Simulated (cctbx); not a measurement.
## Diagnosing a refinement

Cell a = 6.7900 Å, b = 9.3670 Å, c = 10.5900 Å, α = 90.00°, β = 92.41°, γ = 90.00°; space group P2_1/m (no. 11).

The data are simulated with cctbx, not measured: Ga Kα, λ = 1.3414 Å, to d = 0.83 Å, 50 % of the full sphere, strongest reflection 70000 counts, noise from counting, a 6 % proportional error and a noise floor of 15 counts (s.d.); no absorption, and some extinction, which the refinements don't model.

An anisotropic refinement with weights 1/σ² prints:

```text
Rint 0.037, 1201 unique reflections to 0.83 A
cycle     R1     wR2    GooF  max shift (A)
   1  0.0817  0.2555   4.853   0.00389
   2  0.0348  0.1022   1.941   0.00008
final R1 0.0348 wR2 0.1022 GooF 1.941  parameters 66  data/parameter 18.2
atom        x        y        z      Ueq    occ   su(xyz)  su(Uiso or U11)
In1    0.97118  0.75000  0.56958  -0.0007  1.000  0.00007  0.0003  NPD
Mo1    0.52370  0.50676  0.29876   0.0113  1.000  0.00008  0.0004
Mo2    0.00000  0.50000  0.00000   0.0099  1.000  0.00000  0.0004
S1     0.89346  0.75000  0.01583   0.0139  1.000  0.00035  0.0011
S2     0.85715  0.44329  0.21463   0.0160  1.000  0.00025  0.0008
S3     0.73069  0.45673  0.52993   0.0130  1.000  0.00024  0.0008
S4     0.65685  0.75000  0.34467   0.0134  1.000  0.00033  0.0011
S5     0.67174  0.44567  0.88599   0.0147  1.000  0.00024  0.0008
S6     0.56945  0.75000  0.68744   0.0149  1.000  0.00034  0.0011
difference map: max 2.06 min -1.96 rms 0.27
Q1    0.0003  0.2500  0.4549    2    2.12  0.33 A from In1
Q2    0.3881  0.7500  0.8157    2    0.91  1.87 A from S6
Q3    0.4338  0.7500  0.1064    2    0.85  1.97 A from S5
Q4    0.3433  0.2500  0.3941    2    0.79  1.07 A from S6
Q5    0.3675  0.2500  0.2022    2    0.76  1.23 A from S6
Q6    0.0079  0.2500  0.1220    2    0.73  1.63 A from S1
```

**Question.** Can this result stand? If not, what is the likely fault?

Mend it. The fault: wrong element: In1 is La. Against the right model at the same level, R1 goes from 0.0206 to 0.0348 and GooF from 0.94 to 1.94, U of In1 shrinks from 0.0058 to -0.0007 Å², U of Mo2 swells from 0.0074 to 0.0099 Å², U of Mo1 swells from 0.0087 to 0.0113 Å², U of S3 swells from 0.0101 to 0.0130 Å², the top difference peak, 2.1 e/Å³, lies on In1 and In1 goes non-positive-definite. In1 has 8 electrons too few and its U shrinks to make up, as expected.

The compound is LaMo3S9. The right model at the same level gives:

```text
Rint 0.037, 1201 unique reflections to 0.83 A
cycle     R1     wR2    GooF  max shift (A)
   1  0.0242  0.0647   1.229   0.00172
   2  0.0206  0.0494   0.938   0.00000
final R1 0.0206 wR2 0.0494 GooF 0.938  parameters 66  data/parameter 18.2
atom        x        y        z      Ueq    occ   su(xyz)  su(Uiso or U11)
La1    0.97118  0.75000  0.56957   0.0058  1.000  0.00003  0.0001
Mo1    0.52361  0.50689  0.29880   0.0087  1.000  0.00004  0.0002
Mo2    0.00000  0.50000  0.00000   0.0074  1.000  0.00000  0.0002
S1     0.89367  0.75000  0.01601   0.0107  1.000  0.00017  0.0005
S2     0.85719  0.44294  0.21470   0.0131  1.000  0.00012  0.0004
S3     0.73101  0.45666  0.52982   0.0101  1.000  0.00012  0.0004
S4     0.65697  0.75000  0.34469   0.0105  1.000  0.00016  0.0005
S5     0.67191  0.44571  0.88602   0.0119  1.000  0.00012  0.0004
S6     0.56924  0.75000  0.68739   0.0118  1.000  0.00017  0.0006
difference map: max 0.75 min -1.03 rms 0.18
Q1    0.3927  0.7500  0.8123    2    0.76  1.82 A from S6
Q2    0.4118  0.7500  0.5029    2    0.70  2.19 A from S3
Q3    0.2255  0.1844  0.5898    4    0.68  1.20 A from S4
Q4    0.0990  0.6642  0.2675    4    0.67  2.52 A from S5
Q5    0.2721  0.7500  0.5166    2    0.66  2.00 A from S3
Q6    0.3492  0.2500  0.3870    2    0.65  0.98 A from S6
```

This is a model crystal, built by substitution and not relaxed, with assumed displacement parameters.

What the underlying runs cost (cctbx, LaMo3S9), all on 1 thread of Arm Neoverse V2, shared host:

| run | wall time |
| --- | --- |
| refinement | 0.48 s |
| refinement (altered settings) | 0.52 s |

[Middle refinement cycles are left out of these outputs.]

[Logs are printed without paths, hosts, clocks, repeated set-up lines and the standing remarks that a program may print on its own settings, such as how far it seeks lower states.]
